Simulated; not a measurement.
**W2NO2 MXene monolayer in a perpendicular field**

Aim: how the W2NO2 MXene monolayer screens a field along its normal, and what the field does to its bands. A positive field points along +c.

Main program and level: unnamed code; plane-wave DFT, PBE-D3(BJ), built-in PAW.

Report form: the programs' logs are mostly left out.

## Step 1: Set-up

The cell holds 5 atoms: 2 O, 2 W and 1 N. Cell: a = 3.054 Å, b = 3.054 Å, c = 40.557 Å, α = 90.0°, β = 90.0°, γ = 120.0°. Vacuum lies along c.

## Step 2: Relaxing the slab

The starting cell is a guess, so the in-plane lattice and the atoms are relaxed first, with the slab cut off from its images along the normal.

The input, input.yaml:

```yaml
crystal:
  lattice:
    - [3.053908, 0.0, 0.0]
    - [-1.526954, 2.6447619088, 0.0]
    - [0.0, 0.0, 40.5570130463]
  atoms:
    - { symbol: O, position: [0.3333333333, 0.6666666667, 0.4413540016] }
    - { symbol: W, position: [0.6666666667, 0.3333333333, 0.4702889675], spin: 1.0 }
    - { symbol: "N", position: [0.0, 0.0, 0.5] }
    - { symbol: W, position: [0.3333333333, 0.6666666667, 0.5297110325], spin: 1.0 }
    - { symbol: O, position: [0.6666666667, 0.3333333333, 0.5586459984] }
  periodic: [true, true, false]
magnetization:
  spin_polarized: true
kpoints:
  mp_grid: { grid: [12, 12, 1] }
hamiltonian:
  xc: pbe
  dispersion: d3bj
scf:
  occupations: { method: fermi_dirac, width: 0.05 }
  convergence: { dr2_threshold: 1.0e-09 }
relax:
  f_tol: 0.004
  max_steps: 90
  cell: {}
output:
  write_potential: true
  write_density: true
  volumetric_format: npy
```

Command:

```console
$ dft run input.yaml --threads 4 --pin off --max-ram 6144MiB --backend cpu --events-out ev --progress --plain --runs-dir out
```

Wall time 55 s (4 threads of Intel Xeon 6975P-C (Granite Rapids), shared host); peak memory 1.1 GiB.

The steps of the relaxation:

| step | energy less that of the first step (eV) | largest force component (eV/Å) | volume (Å³) |
| --- | --- | --- | --- |
| 1 | 0.0000 | 1.0437 | 327.57 |
| 2 | -0.1521 | 1.1307 | 328.48 |
| 3 | -0.3443 | 1.5180 | 333.24 |
| 4 | -0.4743 | 1.2768 | 336.15 |
| 5 | -0.5832 | 1.3971 | 354.00 |
| 6 | -0.6332 | 0.0770 | 353.01 |
| 7 | -0.6341 | 0.0239 | 352.42 |
| 8 | -0.6342 | 0.0008 | 352.38 |
| 9* | -0.6598 | 0.0022 | 352.38 |
| 10 | -0.6596 | 0.0010 | 353.30 |
| 11* | -0.6603 | 0.0011 | 353.30 |

Relaxation steps marked * repeat the geometry before them on a plane-wave basis chosen anew for their cell, so energy and pressure can jump there.

Forces are held to the 12 operations that the run works with; a distortion that breaks them can't arise in this run.

| cell as run | before | after | change |
| --- | --- | --- | --- |
| a (Å) | 3.054 | 3.172 | +3.9 % |
| b (Å) | 3.054 | 3.172 | +3.9 % |

The atoms that moved most (Å, along periodic axes as changes of fractional coordinates times the final cell, across vacuum about the mean position):

| atom | dx | dy | dz | length |
| --- | --- | --- | --- | --- |
| O5 | 0.000 | 0.000 | -0.298 | 0.298 |
| O1 | 0.000 | 0.000 | 0.298 | 0.298 |
| W4 | 0.000 | 0.000 | -0.169 | 0.169 |
| W2 | 0.000 | 0.000 | 0.169 | 0.169 |

Final coordinates:

```xyz
5
Lattice="3.1715 0.0000 0.0000 -1.5858 2.7466 0.0000 0.0000 0.0000 40.5570" Properties=species:S:1:pos:R:3
O     0.0000    1.8311   18.1975
W     1.5858    0.9155   19.2429
N     0.0000    0.0000   20.2785
W     0.0000    1.8311   21.3141
O     1.5858    0.9155   22.3595
```

This step gave:

| Property | Result |
| --- | --- |
| energy at zero smearing | -22289.1926 eV |

The lattice constant a goes from 3.054 to 3.172 Å.

## Step 3: Single point, field 0

A sawtooth potential applies the field, turning back in the middle of the vacuum. With the dipole correction the typed value is the field outside the slab. The induced dipole is small, so the SCF threshold is tight.

The cell differs from the one that the last finished run ended in (c 40.557 → 22.162 Å).

The input, input.yaml:

```yaml
crystal:
  lattice:
    - [3.171545699, 0.0, 0.0]
    - [-1.5857728495, 2.7466391446, 0.0]
    - [0.0, 0.0, 22.1620108616]
  atoms:
    - { symbol: O, position: [0.3333333333, 0.6666666667, 0.4061003334] }
    - { symbol: W, position: [0.6666666667, 0.3333333333, 0.4532718033] }
    - { symbol: "N", position: [0.0, 0.0, 0.5] }
    - { symbol: W, position: [0.3333333333, 0.6666666667, 0.5467281967] }
    - { symbol: O, position: [0.6666666667, 0.3333333333, 0.5938996666] }
kpoints:
  mp_grid: { grid: [18, 18, 1] }
  band_path:
    path: [[0, 0, 0], [0.5, 0, 0], [0.33333333, 0.33333333, 0], [0, 0, 0]]
    npoints: 16
hamiltonian:
  xc: pbe
  dispersion: d3bj
scf:
  occupations: { method: fermi_dirac, width: 0.02585 }
  convergence: { dr2_threshold: 1.0e-10 }
efield:
  axis: 3
  dipole_correction: true
  ramp_position: 0.97
  ramp_width: 0.06
  amplitude: 0
output:
  dos: { projected: true, e_range: [-6, 5] }
  bader: true
  write_potential: true
  write_density: true
  volumetric_format: npy
  elf: true
```

Wall time 15 s (4 threads); peak memory 0.76 GiB; 60 s of CPU time.

Numbers from this step:

- energy at zero smearing: -22289.1957 eV
- work function, upper face: 5.519 eV
- dipole along the normal: 2.14e-6 e·Å

Running mean over a fixed 2.5 Å (it still follows the layers) of the planar mean; the ramp of the sawtooth is left out. Table of electron's electrostatic potential energy less the Fermi level by z:

| z (Å) | electron's electrostatic potential energy less the Fermi level (eV) |
| --- | --- |
| 3.0 | 5.52 |
| 3.5 | 5.52 |
| 4.0 | 5.52 |
| 4.5 | 5.52 |
| 5.0 | 5.52 |
| 5.5 | 5.52 |
| 6.0 | 5.51 |
| 6.5 | 5.49 |
| 7.0 | 5.33 |
| 7.5 | 4.27 |
| 8.0 | 1.59 |
| 8.5 | -2.36 |
| 9.0 | -7.18 |
| 9.5 | -11.4 |
| 10.0 | -14.1 |
| 10.5 | -15.6 |
| 11.0 | -16.5 |
| 11.5 | -16.0 |
| 12.0 | -14.7 |
| 12.5 | -12.4 |
| 13.0 | -8.66 |
| 13.5 | -3.88 |
| 14.0 | 0.436 |
| 14.5 | 3.56 |
| 15.0 | 5.16 |
| 15.5 | 5.46 |
| 16.0 | 5.51 |
| 16.5 | 5.52 |
| 17.0 | 5.52 |
| 17.5 | 5.52 |
| 18.0 | 5.52 |
| 18.5 | 5.52 |
| 19.0 | 5.52 |

The density of states has structure finer than the step of the table below, so its rows give means over 0.25 eV, whole bins alone (the curve runs from -6 to 1.99 eV). Peaks (eV: height): -5.480: 8.80, -5.090: 9.21, -4.980: 8.52, -2.250: 14.4, 1.420: 10.2, 1.470: 11.1, 1.970: 8.94.

Density of states against energy, zero at the Fermi level; means over each step:

| energy (eV) | density of states (states/eV a cell) |
| --- | --- |
| -5.75 | 3.00 |
| -5.50 | 4.36 |
| -5.25 | 4.28 |
| -5.00 | 7.23 |
| -4.75 | 3.83 |
| -4.50 | 2.54 |
| -4.25 | 2.29 |
| -4.00 | 2.54 |
| -3.75 | 3.28 |
| -3.50 | 1.30 |
| -3.25 | 0.0890 |
| -3.00 | 0 |
| -2.75 | 0.0653 |
| -2.50 | 0.935 |
| -2.25 | 4.65 |
| -2.00 | 1.57 |
| -1.75 | 1.23 |
| -1.50 | 1.10 |
| -1.25 | 1.19 |
| -1.00 | 2.05 |
| -0.75 | 2.01 |
| -0.50 | 2.07 |
| -0.25 | 2.32 |
| 0.00 | 2.83 |
| 0.25 | 2.05 |
| 0.50 | 0 |
| 0.75 | 0 |
| 1.00 | 0.0441 |
| 1.25 | 1.78 |
| 1.50 | 8.11 |
| 1.75 | 6.45 |

Projected DOS per atom over height of the atomic layer and energy from the Fermi level. Layers: O W N W O from below.

Ten even steps from '0' (0.00 states/eV) to '9' (2.87 states/eV), each cell a mean:
```
09190
09190
00000
00000
00000
04140
03030
02020
01010
01010
01010
13031
00000
00000
00000
20102
30103
20102
41114
81118
51015
31013
```
Columns: height of the atomic layer (Å) from 9 to 13.2; rows upwards: energy from the Fermi level (eV) from -5.96 to 1.96.

The electronic bands at the labelled points (eV, zero at the Fermi level):

| point | band 20 | band 21 | band 22 | band 23 | band 24 | band 25 | band 26 | band 27 |
| --- | --- | --- | --- | --- | --- | --- | --- | --- |
| Γ | -3.62 | -2.78 | -2.78 | -0.75 | 1.11 | 1.11 | 1.28 | 2.76 |
| halfway | -3.89 | -2.30 | -1.12 | -0.20 | 1.39 | 1.90 | 1.95 | 2.77 |
| M | -3.75 | -2.40 | -0.10 | 0.11 | 1.30 | 1.63 | 1.73 | 3.76 |
| halfway | -3.97 | -1.85 | -0.39 | -0.34 | 1.51 | 1.92 | 1.99 | 3.67 |
| K | -4.73 | -1.02 | -1.02 | -0.87 | 1.86 | 1.86 | 2.52 | 4.20 |
| halfway | -3.89 | -2.12 | -1.26 | 0.13 | 1.61 | 1.69 | 1.90 | 2.73 |
| Γ | -3.62 | -2.78 | -2.78 | -0.75 | 1.11 | 1.11 | 1.28 | 2.76 |

Valence density in the ca plane at fractional y = 0.333, with atoms of W and O within 0.2 Å of it. It is the smooth field of the valence electrons, not physical close to the nuclei.

Ten steps, logarithmic in the rise over the least value, from '0' (0.0 e/Å³) to '9' (6.9 e/Å³), each cell a mean:
```
00000000000000000001235776443345553100000000
00000000000000000001248998633357985200000000
00000000000000000001258998643358996310000000
00000000000000000001247998533357875200000000
00000000000000000001235665444444543100000000
00000000000000000012344334444554321000000000
00000000000000000012343334455554210000000000
00000000000000000012334444444444321000000000
```
Columns run along c (16.0 Å, from fractional 0.07 to 0.79 of the cell), rows up along a (3.2 Å). Atoms in or near the plane, at fractional coordinates: W at (0.45, 0.67), O at (0.59, 0.67).

Electrostatic potential energy in the ca plane at fractional y = 0.333, with atoms of W and O within 0.2 Å of it. With pseudopotentials it is smooth inside the atoms' cores, unlike the true potential.

Values in eV, 5 rows by 16 columns, each cell a mean:
```
  6   6   6   6   6   6   6  -2 -35 -20  -3 -12  -2   6   6   6
  6   6   6   6   6   6   5  -7 -47 -32   0 -31 -17   6   6   6
  6   6   6   6   6   6   6  -2 -35 -20  -3 -13  -2   6   6   6
  6   6   6   6   6   6   6   2  -5  -4 -13  -7   4   6   6   6
  6   6   6   6   6   6   6   2  -4  -4 -13  -7   4   6   6   6
```
Columns run along c (16.0 Å, from fractional 0.07 to 0.79 of the cell; values clipped at the 3rd and 97th percentile), rows up along a (3.2 Å). Atoms in or near the plane, at fractional coordinates: W at (0.45, 0.67), O at (0.59, 0.67).

ELF in the ca plane at fractional y = 0.333, with atoms of W and O within 0.2 Å of it. It is the smooth field of the valence electrons, not physical close to the nuclei.

Values, 5 rows by 16 columns, each cell a mean:
```
0.00 0.00 0.00 0.00 0.00 0.00 0.03 0.16 0.51 0.36 0.21 0.60 0.68 0.16 0.00 0.00
0.00 0.00 0.00 0.00 0.00 0.00 0.02 0.21 0.46 0.49 0.23 0.61 0.78 0.28 0.01 0.00
0.00 0.00 0.00 0.00 0.00 0.00 0.04 0.18 0.51 0.37 0.21 0.60 0.67 0.16 0.00 0.00
0.00 0.00 0.00 0.00 0.00 0.01 0.15 0.46 0.22 0.36 0.25 0.22 0.16 0.02 0.00 0.00
0.00 0.00 0.00 0.00 0.00 0.01 0.15 0.47 0.21 0.37 0.25 0.20 0.14 0.02 0.00 0.00
```
Columns run along c (16.0 Å, from fractional 0.07 to 0.79 of the cell), rows up along a (3.2 Å). Atoms in or near the plane, at fractional coordinates: W at (0.45, 0.67), O at (0.59, 0.67).

The work function of the upper face is 5.52 eV.

## Step 4: Single point, field 0.1 V/Å

input.yaml, as its differences from that of step 3:

```diff
@@ -27,6 +27,4 @@
   ramp_width: 0.06
-  amplitude: 0
+  amplitude: 0.1
 output:
-  dos: { projected: true, e_range: [-6, 5] }
-  bader: true
   write_potential: true
@@ -34,2 +32 @@
   volumetric_format: npy
-  elf: true
```

The job ended after 5.5 s (4 threads; peak memory 0.71 GiB).

The dipole is 0.0248 e·Å.

## Step 5: Atoms held, field -0.1 V/Å

input.yaml, as its differences from that of step 4:

```diff
@@ -27,3 +27,3 @@
   ramp_width: 0.06
-  amplitude: 0.1
+  amplitude: -0.1
 output:
```

Elapsed: 5.5 s, on 4 threads; peak memory 0.71 GiB; 21 s of CPU time.

The dipole is -0.0248 e·Å.

## Step 6: Atoms held, field 0.5 V/Å

input.yaml, as its differences from that of step 5:

```diff
@@ -27,3 +27,3 @@
   ramp_width: 0.06
-  amplitude: -0.1
+  amplitude: 0.5
 output:
```

Run time: 5.6 s. Hardware: 4 threads; peak memory 0.72 GiB.

The dipole is 0.124 e·Å.

## Step 7: Single point, field -0.3 V/Å

input.yaml, as its differences from that of step 6:

```diff
@@ -27,4 +27,6 @@
   ramp_width: 0.06
-  amplitude: 0.5
+  amplitude: -0.3
 output:
+  dos: { projected: true, e_range: [-6, 5] }
+  bader: true
   write_potential: true
@@ -32 +34,2 @@
   volumetric_format: npy
+  elf: true
```

The job ended after 16 s (4 threads; peak memory 0.73 GiB).

The dipole is -0.0744 e·Å.

## Step 8: Response, atoms held

This step: plane-wave DFT, PBE-D3(BJ), built-in PAW; response to a field along the normal, atoms held.

The dipoles give the slope, and the difference of two potentials shows where the field is screened.

Numbers from this step:

| Quantity | Value |
| --- | --- |
| equivalent conductor thickness p/(ε₀AE) | 5.151 Å |
| distance between the outer atoms | 4.162 Å |

The dipole of the cell by applied field:

| applied field (V/Å) | dipole of the cell (e·Å) |
| --- | --- |
| -0.300 | -0.0744 |
| -0.100 | -0.0248 |
| 0.000 | 2.1e-6 |
| 0.100 | 0.0248 |
| 0.500 | 0.124 |

Local field over the applied field, running mean. From the potentials at -0.1 and 0.1 V/Å; running mean over 2.5 Å. Local field over applied field against z:

| z (Å) | local field over applied field |
| --- | --- |
| 4.14 | 1.000 |
| 4.58 | 1.000 |
| 4.88 | 1.000 |
| 5.32 | 0.999 |
| 5.61 | 0.997 |
| 6.06 | 0.991 |
| 6.35 | 0.982 |
| 6.80 | 0.952 |
| 7.09 | 0.911 |
| 7.54 | 0.811 |
| 7.83 | 0.726 |
| 8.27 | 0.576 |
| 8.57 | 0.472 |
| 9.01 | 0.321 |
| 9.46 | 0.190 |
| 9.75 | 0.122 |
| 10.19 | 0.0564 |
| 10.49 | 0.0326 |
| 10.93 | 0.0223 |
| 11.23 | 0.0223 |
| 11.67 | 0.0326 |
| 11.97 | 0.0564 |
| 12.41 | 0.122 |
| 12.71 | 0.190 |
| 13.15 | 0.321 |
| 13.59 | 0.472 |
| 13.89 | 0.576 |
| 14.33 | 0.726 |
| 14.63 | 0.811 |
| 15.07 | 0.911 |
| 15.37 | 0.952 |
| 15.81 | 0.982 |
| 16.10 | 0.991 |
| 16.55 | 0.997 |
| 16.84 | 0.999 |
| 17.29 | 1.000 |
| 17.58 | 1.000 |
| 18.03 | 1.000 |

The induced electron density oscillates, so the rows of the table below give means over windows of 0.5 Å about each position, cut where the curve ends. Its maxima inside the range that stand out by 2 % of the span (Å: e/Å³ per V/Å): 8.42: 0.00356, 9.16: 0.00238, 10.05: 6.1e-4, 10.64: 5.6e-4, 11.82: -3.6e-4, 12.41: -4.0e-5, 13.30: -0.00181. Its minima: 8.86: 0.00181, 9.75: 4.0e-5, 10.34: 3.6e-4, 11.52: -5.6e-4, 12.12: -6.1e-4, 13.00: -0.00238, 13.74: -0.00356.

Electrons, planar mean, per unit field. The induced electron density by z; means over each step:

| z (Å) | induced electron density (e/Å³ per V/Å) |
| --- | --- |
| 4.5 | 5.5e-7 |
| 5.0 | 2.1e-6 |
| 5.5 | 8.0e-6 |
| 6.0 | 3.0e-5 |
| 6.5 | 1.1e-4 |
| 7.0 | 3.6e-4 |
| 7.5 | 0.00109 |
| 8.0 | 0.00258 |
| 8.5 | 0.00311 |
| 9.0 | 0.00209 |
| 9.5 | 8.4e-4 |
| 10.0 | 4.2e-4 |
| 10.5 | 4.6e-4 |
| 11.0 | 1.3e-4 |
| 11.5 | -4.6e-4 |
| 12.0 | -4.8e-4 |
| 12.5 | -3.7e-4 |
| 13.0 | -0.00197 |
| 13.5 | -0.00264 |
| 14.0 | -0.00307 |
| 14.5 | -0.00150 |
| 15.0 | -5.2e-4 |
| 15.5 | -1.6e-4 |
| 16.0 | -4.6e-5 |
| 16.5 | -1.2e-5 |
| 17.0 | -3.3e-6 |
| 17.5 | -8.5e-7 |
| 18.0 | -2.8e-7 |

By hand: between -0.1 and 0.1 V/Å the dipole changes by 0.04960 e·Å, a slope of 0.2480 e·Å²/V. A perfect conductor of thickness t has p = ε₀AEt, so t = 180.95 × 0.2480 / 8.711 = 5.15 Å (e/ε₀ = 180.95 V·Å, A in Å²).

The induced dipole is that of a conductor 5.15 Å thick.

## Step 9: Field on, atoms free, field 0.1 V/Å

This step: plane-wave DFT, PBE-D3(BJ), built-in PAW.

Now the atoms may follow the field. A weak field makes forces of meV/Å to tens of meV/Å, so the force tolerance is set well below the usual one.

input.yaml, the sections that differ from step 7:

```yaml
kpoints:
  mp_grid: { grid: [12, 12, 1] }
efield:
  axis: 3
  dipole_correction: true
  ramp_position: 0.97
  ramp_width: 0.06
  amplitude: 0.1
relax:
  f_tol: 0.001
  max_steps: 60
output:
  write_potential: true
  write_density: true
  volumetric_format: npy
# crystal, hamiltonian, scf: as in step 7
```

Wall time 7.1 s (4 threads); peak memory 0.64 GiB; 26 s of CPU time.

No atom moved by 0.005 Å in the relaxation.

This step gave:

| Property | Result |
| --- | --- |
| energy at zero smearing | -22289.1931 eV |
| dipole along the normal | 0.02629 e·Å |

The relaxation took 6 steps and lowered the energy by 1.0e-4 eV; the largest force on the free atoms ends at 1.5e-4 eV/Å.

The dipole is 0.0263 e·Å.

## Step 10: Field on, atoms free, field -0.1 V/Å

The opposite sign, again from the field-free geometry; the difference of the two cancels what relaxes without a field.

input.yaml, as its differences from that of step 9:

```diff
@@ -24,3 +24,3 @@
   ramp_width: 0.06
-  amplitude: 0.1
+  amplitude: -0.1
 relax:
```

Wall time 7.5 s (4 threads); peak memory 0.62 GiB.

No atom moved by 0.005 Å in the relaxation.

Numbers from this step:

* dipole along the normal: -0.02629 e·Å

The relaxation took 6 steps and lowered the energy by 1.0e-4 eV; the largest force on the free atoms ends at 1.5e-4 eV/Å.

The dipole is -0.0263 e·Å.

## Step 11: Response, atoms relaxed

This step: plane-wave DFT, PBE-D3(BJ), built-in PAW; response to a field along the normal, atoms relaxed.

The same analysis on the two relaxed runs holds the ionic part too; their mesh is coarser, so small differences from the held value can come from that.

Numbers from this step:

* equivalent conductor thickness p/(ε₀AE): 5.461 Å
* distance between the outer atoms: 4.159 Å

Dipole of the cell against applied field:

| applied field (V/Å) | dipole of the cell (e·Å) |
| --- | --- |
| -0.1000 | -0.0263 |
| 0.1000 | 0.0263 |

[end of part 1 of 2]

[Logs are printed without paths, hosts, clocks, repeated set-up lines and the standing remarks that a program may print on its own settings, such as how far it seeks lower states.]

[Hosts, paths, dates, database ids (printed as entryN), source tags and the programs' standing remarks are cut or masked in the printed files.]

[Maps of the electrostatic potential energy from the program leave out the sawtooth potential of an applied field or a dipole correction, so their vacuum need not be flat; planar profiles and work functions include it.]

[The density of states shown here was stored with 400 of the rows of the run's finer table, so its peaks can read low, often by over a quarter, or be missed, and its means over a window can be off by a tenth or more.]
